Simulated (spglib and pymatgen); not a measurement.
# TbMn₆(Sn₂Ge)₂ in P6/mmm

Space group P6/mmm (No. 191); a = b = 5.345 Å, c = 8.687 Å, α = β = 90.00°, γ = 120.00°

```csv
atom,site,symmetry,x,y,z
Tb,1a,6/mmm,0.0000,0.0000,0.0000
Mn,6i,2mm,0.5000,0.5000,0.2328
Sn,2d,-6m2,0.3333,0.6667,0.5000
Sn,2e,6mm,0.0000,0.0000,0.3347
Ge,2c,-6m2,0.3333,0.6667,0.0000
```

Q: Expand the sites to the full conventional cell.

A: 13 atoms, in fractional coordinates:

```csv
atom,x,y,z
Tb,0.0000,0.0000,0.0000
Mn,0.0000,0.5000,0.2328
Mn,0.0000,0.5000,0.7672
Mn,0.5000,0.0000,0.2328
Mn,0.5000,0.0000,0.7672
Mn,0.5000,0.5000,0.2328
Mn,0.5000,0.5000,0.7672
Sn,0.3333,0.6667,0.5000
Sn,0.6667,0.3333,0.5000
Sn,0.0000,0.0000,0.3347
Sn,0.0000,0.0000,0.6653
Ge,0.3333,0.6667,0.0000
Ge,0.6667,0.3333,0.0000
```

Coordinates from mp-1208494 of the Materials Project (computed, not measured). (spglib and pymatgen; tolerance 0.01 Å.)
